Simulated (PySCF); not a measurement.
Gas-phase reaction: BH₂ + 3 C₄H₁₀ (isobutane) = B + 4 C₃H₈

Energies from PySCF, thermal terms from the rigid-rotor harmonic-oscillator model, ideal gas at 1 bar. 'Table' is the NASA 1993 thermochemical table (part measured, part estimated). After a fit of one offset per element over all species, the range-separated, M06-2X, PBE0/def2-QZVP and CCSD(T)/def2-TZVPP enthalpies, where run, lie to one side of the table for BH₂ (+121 kJ/mol): a fault of the table's entry, another state or a shared error of the levels is possible; this was not checked at source. S°(298 K) at PBE0/def2-TZVP differs from the NASA 1993 table for BH₂ (+14 J/mol/K); whether the harmonic model or the table's entry is off was not settled. † marks an energy on the PBE0/def2-TZVP geometry and frequencies; other levels use their own. MP2 and CCSD(T) freeze the core. 6-31G* has spherical d functions here. Open shells (unrestricted): BH₂ (multiplicity 2), B (multiplicity 2, electronic degeneracy 6); the rest are closed-shell singlets. Spin-orbit splitting is ignored; it lowers the true energy and changes the entropy of B. B3LYP is the form with VWN-RPA correlation. For this reaction the table lies outside the span of B3LYP, M06-2X, MP2, r2SCAN, ωB97M-V, ωB97X-V in their largest bases here; which side is off was not settled. MP2 isn't extrapolated to the basis-set limit; its ΔH°(298 K) is 256.9 kJ in def2-SVP and 252.1 kJ in def2-TZVPP. CCSD(T) isn't extrapolated to the basis-set limit. The harmonic model lacks anharmonicity and excited electronic states, which grow with temperature; levels with a mode under 35 cm⁻¹ are left out. Internal rotation in C₄H₁₀ (isobutane), C₃H₈ is treated as a harmonic vibration of one conformer, which makes the entropy rough. The table's entry may be an old estimate for BH₂ (not checked at source).

```csv
level,"ΔH°(298 K), kJ",minus table,"ΔG°(800 K), kJ"
table,345.4,-,215.1
B3LYP/6-31G*,223.4,-122.0,103.4
BLYP/def2-TZVP†,204.9,-140.5,85.0
CCSD(T)/def2-SVP†,224.0,-121.4,104.1
MP2/def2-SVP†,256.9,-88.5,137.0
MP2/def2-TZVPP†,252.1,-93.3,132.2
PBE0/def2-SVP†,250.2,-95.2,130.3
LDA/def2-TZVP†,292.0,-53.4,172.1
```
